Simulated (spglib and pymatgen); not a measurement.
Simulated powder pattern, Cu Kα, λ = 1.54184 Å (kinematic, ideal powder, no thermal factors, no anomalous dispersion; the 14 strongest lines at most, above 1 %, up to 2θ = 90°):

```tsv
2θ (°)	I/Imax (%)
10.16	15
11.59	20
14.30	12
24.24	16
24.79	30
25.89	12
28.82	31
29.84	100
31.56	26
43.52	15
45.60	24
46.20	17
48.75	23
50.96	25
```

Task: Pick the candidate that matches the pattern.
A. GeAs2, Pbam (No. 55), a = 10.5975 Å, b = 15.2722 Å, c = 3.7358 Å, α = β = γ = 90.00°
B. As2S3, P2₁/c (No. 14), a = 4.4718 Å, b = 10.0422 Å, c = 12.1989 Å, α = γ = 90.00°, β = 110.99°
C. Zn3As2, Ia-3 (No. 206), a = b = c = 11.7593 Å, α = β = γ = 90.00°
D. Ge3N4, P31c (No. 159), a = b = 8.2234 Å, c = 5.9460 Å, α = β = 90.00°, γ = 120.00°

Result: A, GeAs2, Pbam (No. 55), a = 10.5975 Å, b = 15.2722 Å, c = 3.7358 Å, α = β = γ = 90.00°

Other candidates: As2S3, DFT-relaxed, Materials Project mp-641; Zn3As2, DFT-relaxed, Materials Project mp-1196003; Ge3N4, DFT-relaxed, Materials Project mp-672289.

Coordinates from mp-17524 of the Materials Project (computed, not measured). Worked out with spglib and pymatgen to 0.01 Å.
